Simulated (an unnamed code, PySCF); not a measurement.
Ways to break one bond of C[Si](N)(N)N:

A. C[Si](N)(N)N -> C[Si]([NH])(N)N + H atom
B. C[Si](N)(N)N → N[Si](N)N + [CH3] (CH3)
C. C[Si](N)(N)N -> C[Si](N)N + [NH2] (NH2)
D. C[Si](N)(N)N -> [CH2][Si](N)(N)N + H atom

Quantity: bond dissociation energy (enthalpy at 298 K, with B3LYP-D3(BJ) rigid-rotor harmonic-oscillator terms), kcal/mol. Each molecule is optimised on its own at B3LYP-D3(BJ)/def2-TZVP (unnamed code), one conformer each, not searched for the lowest. Frequencies are from the unnamed code or PySCF. Correlated levels leave the core frozen unless marked. Open shells are spin-unrestricted. No spin-orbit coupling. Non-relativistic. CBS(X,Y): correlation extrapolated as X^-3; Hartree-Fock from the larger set. The bracket is a focal-point correction in the basis named.

|  | wB97M-V/def2-TZVPD (unnamed code) | B2PLYP/def2-TZVPD (unnamed code) | MP2/cc-pV(D+d)Z (unnamed code) | RI-MP2/CBS(cc-pV(T+d)Z,cc-pV(Q+d)Z)+[CCSD(T)-MP2]/cc-pV(T+d)Z (unnamed code) |
|---|---|---|---|---|
| A | 110.3 | 108.3 | 105.7 | (withheld) |
| B | 96.0 | 89.5 | 94.0 | (withheld) |
| C | 113.4 | 107.7 | 109.3 | (withheld) |
| D | 100.7 | 98.3 | 95.5 | (withheld) |

Problem. Fill in the missing entries.

Solution. 
- A, RI-MP2/CBS(cc-pV(T+d)Z,cc-pV(Q+d)Z)+[CCSD(T)-MP2]/cc-pV(T+d)Z (unnamed code): 112.5
- B, RI-MP2/CBS(cc-pV(T+d)Z,cc-pV(Q+d)Z)+[CCSD(T)-MP2]/cc-pV(T+d)Z (unnamed code): 95.8
- C, RI-MP2/CBS(cc-pV(T+d)Z,cc-pV(Q+d)Z)+[CCSD(T)-MP2]/cc-pV(T+d)Z (unnamed code): 113.9
- D, RI-MP2/CBS(cc-pV(T+d)Z,cc-pV(Q+d)Z)+[CCSD(T)-MP2]/cc-pV(T+d)Z (unnamed code): 101.3
